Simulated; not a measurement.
A set of cells, compared by their band gap.

Cell A: C (sp3 polytype, P6₃/mmc), 24 atoms in the cell; this is a structure built by hand that this text hasn't matched to a measured one, k-point mesh 15×15×2 on the run's own vectors.
```
C
1.0
    2.52299     0.00000     0.00000
   -1.26149     2.18497     0.00000
    0.00000     0.00000    24.80149
C
24
Direct
  0.33333   0.66667   0.80257
  0.33333   0.66667   0.86488
  0.66667   0.33333   0.88568
  0.66667   0.33333   0.94803
  0.00000   0.00000   0.96882
  0.00000   0.00000   0.03118
  0.33333   0.66667   0.05197
  0.33333   0.66667   0.11432
  0.66667   0.33333   0.13512
  0.66667   0.33333   0.19743
  0.00000   0.00000   0.21835
  0.00000   0.00000   0.28165
  0.66667   0.33333   0.30257
  0.66667   0.33333   0.36488
  0.33333   0.66667   0.38568
  0.33333   0.66667   0.44803
  0.00000   0.00000   0.46882
  0.00000   0.00000   0.53118
  0.66667   0.33333   0.55197
  0.66667   0.33333   0.61432
  0.33333   0.66667   0.63512
  0.33333   0.66667   0.69743
  0.00000   0.00000   0.71835
  0.00000   0.00000   0.78165
```

Cell B: C (P-3m1), 18 atoms in the cell; this is a structure built by hand that this text hasn't matched to a measured one, k-point mesh 15×15×2 on the run's own vectors.
```xyz
18
Lattice="2.5189 0.0000 0.0000 -1.2595 2.1814 0.0000 0.0000 0.0000 18.6716" Properties=species:S:1:pos:R:3 pbc="T T T"
C      0.0000     0.0000    12.7159
C      0.0000     0.0000    14.2611
C      0.0000     1.4543    14.7774
C      0.0000     1.4543    16.3225
C      1.2595     0.7271    16.8423
C      1.2595     0.7271    18.4100
C      0.0000     1.4543     0.2616
C      0.0000     1.4543     1.8293
C      1.2595     0.7271     2.3491
C      1.2595     0.7271     3.8942
C      0.0000     0.0000     4.4105
C      0.0000     0.0000     5.9557
C      0.0000     1.4543     6.4750
C      0.0000     1.4543     8.0443
C      0.0000     0.0000     8.5637
C      0.0000     0.0000    10.1079
C      1.2595     0.7271    10.6273
C      1.2595     0.7271    12.1966
```

Cell C: C (lonsdaleite, P6₃/mmc), 4 atoms in the cell, k-point mesh 18×18×8 on the run's own vectors.
```yaml
crystal:
  lattice:
    - [2.51156, 0.00000, 0.00000]
    - [-1.25578, 2.17507, 0.00000]
    - [0.00000, 0.00000, 4.18036]
  atoms:
    - { symbol: C, position: [0.33333, 0.66667, 0.56273] }
    - { symbol: C, position: [0.33333, 0.66667, 0.93727] }
    - { symbol: C, position: [0.66667, 0.33333, 0.06273] }
    - { symbol: C, position: [0.66667, 0.33333, 0.43727] }
```

Plane-wave PAW calculations with the program, its default PAW set, cutoff 500 eV. The structures are at rest with PBE; other levels are single points on them. Neutral cells; Fermi-Dirac smearing of at most 0.05 eV in the solids, energies taken to zero width. The lattices are those relaxed with PBE, so at other levels the solids can be strained. Larger cells are relaxed from a start prepared with the learned potential CHGNet, on a coarser mesh till forces fall under 0.03 eV/Å, which some starts already meet. Cells are local rest points, mostly with their start's symmetry. A dispersion term ran beside these levels; it doesn't touch the electrons. Gaps are highest filled to lowest empty Kohn-Sham level on the run's k-point mesh, states of defects and surfaces included; edges off the mesh make the true gap smaller, and under 0.08 eV counts as none; a gap is called direct where the least direct separation is within 0.02 eV of it.

### Question
Give the band gap (eV) at the level r2SCAN, cell by cell.

### Answer
| system | r2SCAN |
|---|---|
| A | 4.53 |
| B | 4.69 |
| C | 3.63 (indirect) |

With r2SCAN the value is lowest for C and highest for B.
